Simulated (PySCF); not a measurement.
Gas-phase reaction: 2 Sb + 6 OH → 2 SbH3 + 3 O2

Computed with PySCF and rigid-rotor harmonic-oscillator thermochemistry at 1 bar. † marks an energy on the PBE0/def2-TZVP geometry and frequencies. MP2 freezes the core. Open shells (unrestricted): Sb (multiplicity 4), OH (multiplicity 2), O2 (multiplicity 3); the rest are closed-shell singlets. Spin-orbit splitting is ignored; it lowers the true energy and changes the entropy of OH. B3LYP is the form with VWN-RPA correlation. Sb: scalar-relativistic def2 core potential, no spin-orbit coupling. MP2 isn't extrapolated to the basis-set limit.

PBE/def2-TZVP† gives ΔH°(298 K) = -729 kJ.

What do BLYP/def2-TZVP†, B3LYP/def2-TZVP†, MP2/def2-TZVPP† give?

BLYP/def2-TZVP†: -671 kJ; B3LYP/def2-TZVP†: -568 kJ; MP2/def2-TZVPP†: -493 kJ. For scale, ΔH°(298 K) is -729 kJ at this level, -550 kJ at ωB97M-V/def2-TZVP†, and runs from -1033 to 167 kJ over the 18 levels computed.
